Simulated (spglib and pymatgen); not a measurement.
A powder of Ba$_{5}$Ga$_{5}$Pb is hexagonal.

Simulated powder pattern, Cu Kα, λ = 1.54184 Å (kinematic, ideal powder, no thermal factors, no anomalous dispersion; the 18 strongest lines at most, above 1 %, up to 2θ = 90°):

| 2θ (°) | I/Imax (%) |
|---|---|
| 23.42 | 21 |
| 29.64 | 100 |
| 29.65 | 100 |
| 30.74 | 16 |
| 34.35 | 13 |
| 38.12 | 22 |
| 38.57 | 43 |
| 42.42 | 18 |
| 49.01 | 10 |
| 52.59 | 20 |
| 52.60 | 34 |
| 58.65 | 13 |
| 58.67 | 16 |
| 61.53 | 20 |
| 69.77 | 16 |
| 82.68 | 12 |
| 85.17 | 22 |
| 85.22 | 11 |

**Question.** What lattice and cell parameters give these lines?

**Answer.** Centring P, a = b = 6.029 Å, c = 11.069 Å, α = β = 90.00°, γ = 120.00°. Lines: 23.42° (1 0 -1 2), 29.64° (1 1 -2 0), 29.65° (1 0 -1 3), 30.74° (1 1 -2 1), 34.35° (2 0 -2 0), 38.12° (2 0 -2 2), 38.57° (1 1 -2 3), 42.42° (2 0 -2 3), 49.01° (2 1 -3 2), 52.59° (3 0 -3 0), 52.60° (2 1 -3 3), 58.65° (3 0 -3 3), 58.67° (1 1 -2 6), 61.53° (2 2 -4 0), 69.77° (3 1 -4 3), 82.68° (2 2 -4 6), 85.17° (3 2 -5 3)+(4 1 -5 0), 85.22° (1 1 -2 9). The structure behind the pattern has space group P-6m2 (No. 187); the lines alone need not fix it.

Coordinates from mp-605650 of the Materials Project (computed, not measured). By spglib and pymatgen, symprec 0.01 Å.
